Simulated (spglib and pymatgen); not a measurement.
Space group Fm-3m (No. 225); a = b = c = 8.4213 Å, α = β = γ = 90.00°

```
atom  site  symmetry       x       y       z
----  ----  --------  ------  ------  ------
Na      4a      m-3m  0.0000  0.0000  0.0000
Ba      8c      -43m  0.2500  0.2500  0.2500
Re      4b      m-3m  0.5000  0.5000  0.5000
O      24e      4m.m  0.0000  0.0000  0.2739
```

Which lines does a powder of this crystal give with neutron radiation (λ = 1.5401 Å)?

Simulated powder pattern, neutron, λ = 1.5401 Å (kinematic, ideal powder, no thermal factors, coherent scattering alone; the 30 strongest lines at most, above 1 %, up to 2θ = 90°):

```tsv
2θ (°)	d (Å)	I/Imax (%)	hkl
18.23	4.862	25	(111)
21.08	4.211	26	(200)
29.98	2.977	19	(220)
35.31	2.539	2.9	(311)
36.93	2.431	52	(222)
42.91	2.105	99	(400)
48.28	1.883	17	(420)
53.23	1.719	9.5	(422)
56.74	1.621	25	(511)+(333)
62.30	1.489	100	(440)
65.50	1.423	13	(531)
66.55	1.404	13	(442)+(600)
70.67	1.332	15	(620)
74.68	1.270	39	(622)
78.62	1.216	46	(444)
81.54	1.179	26	(551)+(711)
82.51	1.168	13	(640)
86.36	1.125	19	(642)
89.23	1.096	18	(553)+(731)
```

The structure is the DFT-relaxed one (GGA, GGA+U or r2SCAN) of Materials Project entry mp-6798. (spglib and pymatgen; tolerance 0.01 Å.)
